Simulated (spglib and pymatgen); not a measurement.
```cif
data_Mg48Mn16Ni32
_chemical_formula_sum 'Mg48 Mn16 Ni32'
_space_group_name_H-M_alt 'Fd-3m :1'
_space_group_IT_number 227
_space_group_name_Hall 'F 4d 2 3 -1d'
_cell_length_a 11.44807
_cell_length_b 11.44807
_cell_length_c 11.44807
_cell_angle_alpha 90.000
_cell_angle_beta 90.000
_cell_angle_gamma 90.000
loop_
_atom_site_label
_atom_site_type_symbol
_atom_site_symmetry_multiplicity
_atom_site_Wyckoff_symbol
_atom_site_fract_x
_atom_site_fract_y
_atom_site_fract_z
_atom_site_occupancy
Mg1 Mg 48 f 0.00000 0.00000 0.30093 1
Mn1 Mn 16 c 0.12500 0.12500 0.12500 1
Ni1 Ni 32 e 0.32994 0.32994 0.32994 1
```

### Question
Decompose the zone-centre vibrations into irreducible representations and say which are IR or Raman active.

### Answer
Point group m-3m, 24 atoms in the primitive cell, 72 modes. Γ = 2A1g + 2Eg + 3T1g + 5T2g + 3A2u + 3Eu + 7T1u + 4T2u. Acoustic: T1u. IR active: 6T1u. Raman active: 2A1g + 2Eg + 5T2g. Silent: 3T1g + 3A2u + 3Eu + 4T2u. (Labels as in phonopy's character tables, standard setting.)

The structure is the DFT-relaxed one (GGA, GGA+U or r2SCAN) of Materials Project entry mp-1191089. By spglib and pymatgen, symprec 0.01 Å.
